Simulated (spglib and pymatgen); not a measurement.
Film: VClO, Pmmn, origin choice 1 (No. 59), a = 3.3301 Å, b = 3.7627 Å, c = 8.1266 Å, α = β = γ = 90.00°.

Substrate: GaN, P6₃mc (No. 186), a = b = 3.1889 Å, c = 5.1924 Å, α = β = 90.00°, γ = 120.00°; face (100).

**Question.** Find a small coincidence cell for low-index faces of VClO on GaN (100), and its misfit.

**Answer.** This is not unique; one that fits is lattice matching after Zur and McGill, cells up to 250 Å², about 3 % in length and 1 % in angle, strain as put on the film; geometry alone, chemistry at the interface ignored.

```csv
film face,film meshes,substrate meshes,area (Å²),side 1 (Å),side 2 (Å),angle (°),strain 1 (%),strain 2 (%)
(100),none,–,–,–,–,–,–,–
(010),5,8,132.5,10.38,12.76,90.0,-1.2,-1.0
(001),16,12,198.7,12.19,16.77,76.5,-2.6,+1.9
(110),4,10,165.6,8.22,20.13,89.8,+1.2,+0.2
```

GaN: The structure is the DFT-relaxed one (GGA, GGA+U or r2SCAN) of Materials Project entry mp-804.

Structure: Materials Project mp-23061, relaxed with DFT. Analysis: spglib and pymatgen, 0.01 Å.
